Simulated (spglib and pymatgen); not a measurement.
Input:

```
Al2Si2H4O9
1.0
    2.61531    -4.53448     0.00000
    2.61531     4.53448     0.00000
   -0.49308     0.00000    14.52408
Al Si H O
4 4 8 18
Direct
  0.21690   0.55064   0.26887
  0.55064   0.21690   0.76887
  0.88892   0.89202   0.26884
  0.89202   0.88892   0.76884
  0.54058   0.57802   0.45898
  0.57802   0.54058   0.95898
  0.19870   0.89336   0.45954
  0.89336   0.19870   0.95954
  0.75173   0.22645   0.34177
  0.22645   0.75173   0.84177
  0.54789   0.87729   0.14190
  0.87729   0.54789   0.64190
  0.24694   0.21268   0.14426
  0.21268   0.24694   0.64426
  0.85794   0.52436   0.14377
  0.52436   0.85794   0.64377
  0.37007   0.73523   0.50740
  0.73523   0.37007   0.00740
  0.87382   0.74114   0.50606
  0.74114   0.87382   0.00606
  0.38147   0.23919   0.49369
  0.23919   0.38147   0.99369
  0.55039   0.60905   0.34820
  0.60905   0.55039   0.84820
  0.17072   0.84634   0.34828
  0.84634   0.17072   0.84828
  0.93872   0.22772   0.34244
  0.22772   0.93872   0.84244
  0.54563   0.82723   0.20593
  0.82723   0.54563   0.70593
  0.15953   0.21569   0.20204
  0.21569   0.15953   0.70204
  0.93672   0.60692   0.20502
  0.60692   0.93672   0.70502
```

Q: Determine the space group and list the independent atoms.

A: Monoclinic, point group m, Pearson symbol mS68; the primitive cell holds 34 atoms. Sites, in one of the equivalent choices of origin:

Space group Cc (No. 9); a = 5.231 Å, b = 9.069 Å, c = 14.532 Å, α = γ = 90.00°, β = 91.94°

```tsv
atom	site	symmetry	x	y	z
Al	4a	1	0.1162	0.3331	0.2311
Al	4a	1	0.1095	0.0015	0.7312
Si	4a	1	0.4407	0.0187	0.5410
Si	4a	1	0.4540	0.6527	0.0405
H	4a	1	0.0109	0.2374	0.6582
H	4a	1	0.2874	0.1647	0.8581
H	4a	1	0.2702	0.5171	0.3557
H	4a	1	0.3089	0.1668	0.3562
O	4a	1	0.4474	0.1826	0.4926
O	4a	1	0.1925	0.0663	0.9939
O	4a	1	0.1897	0.5711	0.0063
O	4a	1	0.4203	0.0293	0.6518
O	4a	1	0.4915	0.6622	0.1517
O	4a	1	0.4168	0.3555	0.1576
O	4a	1	0.3136	0.1408	0.7941
O	4a	1	0.3124	0.4719	0.2980
O	4a	1	0.2282	0.1649	0.2950
```

Structure: Materials Project mp-698132, relaxed with DFT. Analysis: spglib and pymatgen, 0.01 Å.
